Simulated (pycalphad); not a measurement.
**Effect of Sn content in Al-Zn-Sn**

Source of the numbers: pycalphad with the COST 507 light-alloy database (1999); pressure 1 atm. These are 1990s assessments: newer ones move some temperatures and phases. Phase fractions are per mole of atoms.

Problem. One of these alloys has its liquidus at 625 °C, its solidus at 198 °C, and holds fcc 0.97, liquid 0.03 at 277 °C. Which?
A) Al-5.81Zn-1.3Sn (at.%)
B) Al-5.81Zn-15.57Sn (at.%)
C) Al-5.81Zn-7.79Sn (at.%)
D) Al-5.81Zn-2.6Sn (at.%)
E) Al-5.81Zn-5.19Sn (at.%)
F) Al-5.81Zn-3.89Sn (at.%)

Solution. D, Al-5.81Zn-2.6Sn (at.%). The others: Al-5.81Zn-1.3Sn (at.%), liquidus 631, solidus 198; Al-5.81Zn-3.89Sn (at.%), liquidus 619, solidus 198; Al-5.81Zn-5.19Sn (at.%), liquidus 613, solidus 198; Al-5.81Zn-7.79Sn (at.%), liquidus 604, solidus 198; Al-5.81Zn-15.57Sn (at.%), liquidus 586, solidus 198
